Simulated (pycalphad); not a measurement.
Computed with pycalphad from the COST 507 light-alloy database (1999), at 1 atm. The data set is of 1999 and partly superseded. Amounts are mole fractions of atoms. Kinetics are ignored, which matters at the lower temperatures.

Task: Give the equilibrium state of Y-15.4Cu (wt.%) at 500 K.

Result: hcp, fraction 0.594, with <0.01 Cu wt.%; CUY, fraction 0.406, with 41.7 Cu wt.%.

Task: Give the equilibrium state of Y-15.4Cu (wt.%) at 1550 K.

Result: 
```
T = 1550.00 K, P = 101325 Pa, N = 1 mol of atoms
G = -113141 J/mol, H = 41542 J/mol, S = 99.80 J/(mol K)  (SER reference)
chemical potentials (J/mol): Y -106155, Cu -140573
phase             fraction       x(Y)      x(Cu)
LIQUID              0.9822     0.7933     0.2067
HCP_A3              0.0178     1.0000   8.91e-07
```

Database names, with the compositions (at.%) that they take in these runs: CUY: Y 50 Cu 50. HCP_A3 is hcp.
